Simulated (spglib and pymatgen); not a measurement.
YTe$_{2}$: tetragonal, a = 4.4473 Å, b = 4.4473 Å, c = 8.9159 Å, α = 90.00°, β = 90.00°, γ = 90.00°.

Problem. Compute d for (-2 3 1) and (1 -1 0) and their interplanar angle.

Solution. d(-2 3 1) = 1.222 Å, d(1 -1 0) = 3.145 Å, angle between normals 166.2°; both lie in the zone [1 1 -1].

Problem. Compute d for (223) and (321) and their interplanar angle.

Solution. d(223) = 1.390 Å, d(321) = 1.222 Å, angle between normals 22.7°; both lie in the zone [-4 7 -2].

Problem. Compute d for (320) and (3 -1 -2) and their interplanar angle.

Solution. d(320) = 1.233 Å, d(3 -1 -2) = 1.341 Å, angle between normals 54.2°; both lie in the zone [-4 6 -9].

Structure: Materials Project mp-1077365, relaxed with DFT. By spglib and pymatgen, symprec 0.01 Å.
